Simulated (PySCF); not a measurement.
Caution: the highest occupied level lies above zero, so the state may not be bound.

Delta-SCF ions had no search for a lower state. 

## CH$_{3}$Si, SMILES `[CH-]=[SiH2]` (charge -1, multiplicity 1)

All values below come from PySCF with PBE-D3(BJ)/def2-TZVPD // PBE0-D4/def2-TZVPD.

```
Quantity                                                                 Value
--------------------------------------  --------------------------------------
HOMO                                                                   0.98 eV
vertical detachment energy (Delta-SCF)                                 1.90 eV
total energy                                                      -329.1260 Ha
cost                                    about 27 core-seconds (a rough figure)
```

```xyz
5

C      0.8047     1.0297    -0.2047
Si    -0.3962    -0.1658     0.0453
H      1.8280     0.6153    -0.1850
H     -0.3814    -1.6744     0.2899
H     -1.8551     0.1953     0.0545
```
Charge -1, spin multiplicity 1.
